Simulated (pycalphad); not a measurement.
An equivalent pycalphad script:

```python
from pycalphad import Database, equilibrium, calculate, variables as v
import numpy as np
db = Database('COST507.tdb')
comps = ['MG', 'CU', 'ZN', 'VA']
phases = ['BCC_B2', 'CUMG2', 'CUZN_GAMMA', 'FCC_A1', 'HCP_A3', 'HCP_ZN', 'LAVES_C14', 'LAVES_C15', 'LAVES_C36', 'LIQUID', 'MG2ZN11', 'MG2ZN3', 'MG7ZN3', 'MGZN', 'MGZN2']
eq = equilibrium(db, comps, phases, {v.X('CU'): 0.0062, v.X('ZN'): 0.0458, v.T: np.arange(1050, 349, -25), v.P: 101325, v.N: 1}, output=['HM', 'SM'])
```

All values are pycalphad results on the COST 507 light-alloy database (1999) (1 atm), not direct measurements. The data set is of 1999 and partly superseded. Phase fractions are per mole of atoms. Kinetics are ignored, which matters at the lower temperatures.

Results at three of the temperatures:

```
T = 1000.00 K, P = 101325 Pa, N = 1 mol of atoms
G = -50103 J/mol, H = 27754 J/mol, S = 77.86 J/(mol K)  (SER reference)
chemical potentials (J/mol): Mg -47574, Cu -109181, Zn -94459
phase             fraction      x(Mg)      x(Cu)      x(Zn)
LIQUID              1.0000     0.9480     0.0062     0.0458
```

```
T = 675.00 K, P = 101325 Pa, N = 1 mol of atoms
G = -28102 J/mol, H = 9707 J/mol, S = 56.01 J/(mol K)  (SER reference)
chemical potentials (J/mol): Mg -26750, Cu -67287, Zn -50791
phase             fraction      x(Mg)      x(Cu)      x(Zn)
HCP_A3              0.9305     0.9775   2.11e-05     0.0225
LIQUID              0.0367     0.7462     0.0207     0.2331
LAVES_C36           0.0328     0.3361     0.1655     0.4984
```

```
T = 650.00 K, P = 101325 Pa, N = 1 mol of atoms
G = -26721 J/mol, H = 8753 J/mol, S = 54.58 J/(mol K)  (SER reference)
chemical potentials (J/mol): Mg -25404, Cu -68900, Zn -48270
phase             fraction      x(Mg)      x(Cu)      x(Zn)
HCP_A3              0.9564     0.9759    8.1e-06     0.0241
LAVES_C36           0.0436     0.3358     0.1421     0.5221
```

Changes of the phase set, refined by bisection:

```json
[
 {"T (K)": "880.9", "phases above": "liquid", "phases below": "hcp + liquid"},
 {"T (K)": "699.5", "phases above": "hcp + liquid", "phases below": "hcp + LAVES_C15 + liquid"},
 {"T (K)": "678.2", "phases above": "hcp + LAVES_C15 + liquid", "phases below": "hcp + LAVES_C36 + liquid"},
 {"T (K)": "660.4", "phases above": "hcp + LAVES_C36 + liquid", "phases below": "hcp + LAVES_C36"},
 {"T (K)": "585.0", "phases above": "hcp + LAVES_C36", "phases below": "hcp + LAVES_C36 + MGZN"}
]
```

Database names, with the compositions (at.%) that they take in these runs: LAVES_C36: Zn 50-54 Mg 33 Cu 12-17; MGZN: Mg 48 Zn 46 Cu 6. HCP_A3 is hcp.
